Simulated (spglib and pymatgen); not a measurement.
The cell below is in an arbitrary setting: basis, origin, orientation and order of atoms are not standard.

```yaml
crystal:
  lattice:
    - [-6.08325, 0.00000, -6.08325]
    - [-6.08325, -6.08325, 0.00000]
    - [12.16650, 12.16650, 12.16650]
  atoms:
    - { symbol: Hf, position: [0.75644, 0.29591, 0.24888] }
    - { symbol: Hf, position: [0.13650, 0.29591, 0.24888] }
    - { symbol: Hf, position: [0.51656, 0.05603, 0.62894] }
    - { symbol: Hf, position: [0.13650, 0.05603, 0.87894] }
    - { symbol: Hf, position: [0.63650, 0.67597, 0.06391] }
    - { symbol: Hf, position: [0.51656, 0.67597, 0.62894] }
    - { symbol: Hf, position: [0.13650, 0.67597, 0.06391] }
    - { symbol: Hf, position: [0.13650, 0.29591, 0.49888] }
    - { symbol: Hf, position: [0.13650, 0.17597, 0.06391] }
    - { symbol: Hf, position: [0.51656, 0.67597, 0.87894] }
    - { symbol: Hf, position: [0.75644, 0.67597, 0.24888] }
    - { symbol: Hf, position: [0.51656, 0.05603, 0.87894] }
    - { symbol: Hf, position: [0.75644, 0.67597, 0.49888] }
    - { symbol: Hf, position: [0.63650, 0.17597, 0.56391] }
    - { symbol: Hf, position: [0.75644, 0.29591, 0.49888] }
    - { symbol: Hf, position: [0.13650, 0.05603, 0.62894] }
    - { symbol: Mn, position: [0.48554, 0.02501, 0.20069] }
    - { symbol: Mn, position: [0.13650, 0.32693, 0.85165] }
    - { symbol: Mn, position: [0.78746, 0.32693, 0.92713] }
    - { symbol: Mn, position: [0.13650, 0.67597, 0.27617] }
    - { symbol: Mn, position: [0.78746, 0.67597, 0.85165] }
    - { symbol: Mn, position: [0.48554, 0.67597, 0.27617] }
    - { symbol: Mn, position: [0.13650, 0.02501, 0.27617] }
    - { symbol: Mn, position: [0.13650, 0.67597, 0.85165] }
```

Q: What is the symmetry of this crystal? Give space group, standard cell and sites.

A: Cubic, point group m-3m, Pearson symbol cF96; the primitive cell holds 24 atoms. Sites, in one of the equivalent choices of origin:

Space group Fd-3m, origin choice 1 (No. 227); a = b = c = 12.166 Å, α = β = γ = 90.00°

```tsv
atom	site	symmetry	x	y	z
Hf	16d	.-3m	0.6250	0.6250	0.6250
Hf	48f	2.mm	0.0000	0.0000	0.1900
Mn	32e	.3m	0.4127	0.4127	0.4127
```

The structure is the DFT-relaxed one (GGA, GGA+U or r2SCAN) of Materials Project entry mp-1192157. (spglib and pymatgen; tolerance 0.01 Å.)
